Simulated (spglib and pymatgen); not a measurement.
Space group Pmn2₁ (No. 31); a = 8.151 Å, b = 5.750 Å, c = 4.685 Å, α = 90.00°, β = 90.00°, γ = 90.00°

```csv
atom,site,symmetry,x,y,z
Na,2a,m..,0.0000,0.4509,0.0901
B,4b,1,0.3909,0.2572,0.0959
B,2a,m..,0.0000,0.0001,0.6933
H,4b,1,0.1650,0.7140,0.3589
H,4b,1,0.3291,0.3801,0.2768
H,4b,1,0.3301,0.0598,0.1597
H,2a,m..,0.0000,0.0480,0.9449
H,2a,m..,0.0000,0.1657,0.5329
```

List all atoms of the conventional cell.

24 atoms, in fractional coordinates:

```json
[
 {"atom": "Na", "x": "0.0000", "y": "0.4509", "z": "0.0901"},
 {"atom": "Na", "x": "0.5000", "y": "0.5491", "z": "0.5901"},
 {"atom": "B", "x": "0.1091", "y": "0.7428", "z": "0.5959"},
 {"atom": "B", "x": "0.3909", "y": "0.2572", "z": "0.0959"},
 {"atom": "B", "x": "0.6091", "y": "0.2572", "z": "0.0959"},
 {"atom": "B", "x": "0.8909", "y": "0.7428", "z": "0.5959"},
 {"atom": "B", "x": "0.0000", "y": "0.0000", "z": "0.6933"},
 {"atom": "B", "x": "0.5000", "y": "0.0000", "z": "0.1933"},
 {"atom": "H", "x": "0.1650", "y": "0.7140", "z": "0.3589"},
 {"atom": "H", "x": "0.3350", "y": "0.2860", "z": "0.8589"},
 {"atom": "H", "x": "0.6650", "y": "0.2860", "z": "0.8589"},
 {"atom": "H", "x": "0.8350", "y": "0.7140", "z": "0.3589"},
 {"atom": "H", "x": "0.1709", "y": "0.6199", "z": "0.7768"},
 {"atom": "H", "x": "0.3291", "y": "0.3801", "z": "0.2768"},
 {"atom": "H", "x": "0.6709", "y": "0.3801", "z": "0.2768"},
 {"atom": "H", "x": "0.8291", "y": "0.6199", "z": "0.7768"},
 {"atom": "H", "x": "0.1699", "y": "0.9402", "z": "0.6597"},
 {"atom": "H", "x": "0.3301", "y": "0.0598", "z": "0.1597"},
 {"atom": "H", "x": "0.6699", "y": "0.0598", "z": "0.1597"},
 {"atom": "H", "x": "0.8301", "y": "0.9402", "z": "0.6597"},
 {"atom": "H", "x": "0.0000", "y": "0.0480", "z": "0.9449"},
 {"atom": "H", "x": "0.5000", "y": "0.9520", "z": "0.4449"},
 {"atom": "H", "x": "0.0000", "y": "0.1657", "z": "0.5329"},
 {"atom": "H", "x": "0.5000", "y": "0.8343", "z": "0.0329"}
]
```

Structure: Materials Project mp-1190348, relaxed with DFT. Analysis: spglib and pymatgen, 0.01 Å.
